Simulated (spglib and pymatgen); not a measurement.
NdMg(NiH)₄: orthorhombic, a = 5.0516 Å, b = 5.4700 Å, c = 7.3292 Å, α = 90.00°, β = 90.00°, γ = 90.00°.

Problem. Compute d for (-1 3 3) and (-1 1 1) and their interplanar angle.

Solution. d(-1 3 3) = 1.404 Å, d(-1 1 1) = 3.311 Å, angle between normals 24.8°; both lie in the zone [0 -1 1].

Problem. Give the spacings of the planes (-1 2 2) and (100) and the angle between them.

Solution. d(-1 2 2) = 2.011 Å, d(100) = 5.052 Å, angle between normals 113.5°; both lie in the zone [0 1 -1].

Problem. Compute d for (-1 0 3) and (-2 2 3) and their interplanar angle.

Solution. d(-1 0 3) = 2.199 Å, d(-2 2 3) = 1.478 Å, angle between normals 36.9°; both lie in the zone [-6 -3 -2].

Coordinates from mp-1189636 of the Materials Project (computed, not measured). Analysis: spglib and pymatgen, 0.01 Å.
